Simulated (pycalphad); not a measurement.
Computed with pycalphad from the COST 507 light-alloy database (1999), at 1 atm. No gas phase is included, though pure Al would boil below 2777 °C. The data set is of 1999 and partly superseded. Diffusion is slow at the low end, where real alloys seldom reach equilibrium.

Molar enthalpy of Ta-40.78Al (wt.%) in equilibrium (SER reference):

| T (°C) | H (kJ/mol) | phases |
|---|---|---|
| 2777 | 86.33 | LIQUID |
| 2627 | 81.31 | LIQUID |
| 2477 | 76.30 | LIQUID |
| 2327 | 71.30 | LIQUID |
| 2177 | 66.32 | LIQUID |
| 2027 | 61.37 | LIQUID |
| 1877 | 56.44 | LIQUID |
| 1727 | 51.54 | LIQUID |
| 1652 | 49.10 | LIQUID |
| 1577 | 37.12 | LIQUID + AL3M_D022 |
| 1427 | 23.83 | AL3M_D022 + LIQUID |
| 1277 | 17.79 | AL3M_D022 + LIQUID |
| 1127 | 12.66 | AL3M_D022 + LIQUID |
| 977 | 7.81 | AL3M_D022 + LIQUID |
| 827 | 3.06 | AL3M_D022 + LIQUID |
| 677 | -1.69 | AL3M_D022 + LIQUID |
| 602 | -7.19 | AL3M_D022 + FCC_A1 |
| 527 | -9.51 | AL3M_D022 + FCC_A1 |
| 377 | -13.89 | AL3M_D022 + FCC_A1 |
| 227 | -18.03 | AL3M_D022 + FCC_A1 |

Cooling from 1652 °C to 602 °C, across the freezing range, releases 56.3 kJ/mol, or 1030 J/g. The slope is 33 J/(mol K) in the liquid and 31 J/(mol K) just below the solidus, where it includes any heat of precipitation. Liquidus 1605 °C, solidus 661 °C. Changes were sought between steps of 75 K, so a narrower field can be missed.

Database names, with the compositions (at.%) that they take in these runs: AL3M_D022: Al 75 Ta 25. FCC_A1 is fcc.
